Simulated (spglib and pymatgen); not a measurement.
Space group P4/nmm, origin choice 1 (No. 129); a = 4.2759 Å, b = 4.2759 Å, c = 9.7668 Å, α = 90.00°, β = 90.00°, γ = 90.00°

```json
[
 {"atom": "Ce", "site": "2c", "symmetry": "4mm", "x": "0.0000", "y": "0.5000", "z": "0.2556"},
 {"atom": "Si", "site": "2b", "symmetry": "-4m2", "x": "0.5000", "y": "0.5000", "z": "0.5000"},
 {"atom": "Si", "site": "2c", "symmetry": "4mm", "x": "0.5000", "y": "0.0000", "z": "0.1300"},
 {"atom": "Pt", "site": "2a", "symmetry": "-4m2", "x": "0.0000", "y": "0.0000", "z": "0.0000"},
 {"atom": "Pt", "site": "2c", "symmetry": "4mm", "x": "0.5000", "y": "0.0000", "z": "0.3790"}
]
```

Q: Decompose the zone-centre vibrations into irreducible representations and say which are IR or Raman active.

A: Point group 4/mmm, 10 atoms in the primitive cell, 30 modes. Γ = 3A1g + 2B1g + 5Eg + 5A2u + 5Eu. Acoustic: A2u + Eu. IR active: 4A2u + 4Eu. Raman active: 3A1g + 2B1g + 5Eg. Silent: none. (Labels as in phonopy's character tables, standard setting.)

Structure: Materials Project mp-22438, relaxed with DFT. Worked out with spglib and pymatgen to 0.01 Å.
